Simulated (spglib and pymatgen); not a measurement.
This cell was written in a non-standard basis with a shifted origin.

```xyz
20
Lattice="4.5388 10.0477 1.6780 10.6065 -4.3958 -2.3681 -3.7588 -9.7411 -5.6234" Properties=species:S:1:pos:R:3 pbc="T T T"
Se     1.3516    -6.3118    -5.3782
Se    13.3812     2.3628    -2.3260
Se    10.0380    -2.1471    -3.3373
Se     8.2730     0.5915    -3.4735
Se    10.0576     2.2971    -0.9264
Se     1.7773     0.1497    -2.7303
Se     5.9468     7.1347     0.6985
Se     8.5124    -4.3976    -5.8755
Se     8.2926     5.0358    -1.0626
Se     4.9493     0.5258    -2.0739
Se     6.0593    -2.4548    -4.1478
Se    -1.9252    -6.1925    -3.9550
Tb    11.1452     0.5158    -2.9116
Tb     2.8128     1.6127    -0.3501
Tb     7.6011    -1.7252    -1.7246
Tb     7.1854     2.3729    -1.4884
Tb    10.1070    -5.0972    -3.5529
Tb     0.3724    -4.3759    -3.3596
Tb     3.6847    -2.0618    -2.5250
Tb     6.1907    -5.4338    -4.3533
```

**Question.** Determine the space group and list the independent atoms.

**Answer.** Orthorhombic, point group mmm, Pearson symbol oP20; the primitive cell holds 20 atoms. Sites, in one of the equivalent choices of origin:

Space group Pnma (No. 62); a = 11.1522 Å, b = 4.0335 Å, c = 11.0073 Å, α = 90.00°, β = 90.00°, γ = 90.00°

```csv
atom,site,symmetry,x,y,z
Tb,4c,.m.,0.4876,0.2500,0.1873
Tb,4c,.m.,0.1933,0.7500,0.0023
Se,4c,.m.,0.2264,0.2500,0.1954
Se,4c,.m.,0.0454,0.2500,0.8741
Se,4c,.m.,0.1186,0.7500,0.4442
```

Coordinates from mp-15257 of the Materials Project (computed, not measured). Worked out with spglib and pymatgen to 0.01 Å.
